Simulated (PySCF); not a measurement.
Positional isomers: quinoline fluoro+boryl. Isolated molecules, 0 K electronic values unless said otherwise. One relaxed conformer stands for each flexible species; it need not be the lowest. Strings in code marks are SMILES.

These are B3LYP-D3(BJ)/def2-TZVP // B3LYP-D3(BJ)/def2-SVP (PySCF 2.14.0) values and carry that method's errors. B3LYP has the VWN-RPA correlation part, as in Gaussian. Delta-SCF ions had no search for a lower state. 

```tsv
species	S1 oscillator strength	vertical ionisation energy (Delta-SCF) (eV)
`Bc1cc(F)c2ccccc2n1`	0.001	8.64
`Bc1cc(c2ncccc2c1)F`	___	___
`c1c(B)c2cccnc2cc1F`	0.001	8.81
`c1cccc2c1nc(F)c(B)c2`	0.026	8.80
```

**Question.** Some entries are withheld; supply them.

**Answer.** 
- `Bc1cc(c2ncccc2c1)F`, S1 oscillator strength: 0.053
- `Bc1cc(c2ncccc2c1)F`, vertical ionisation energy (Delta-SCF) (eV): 8.61
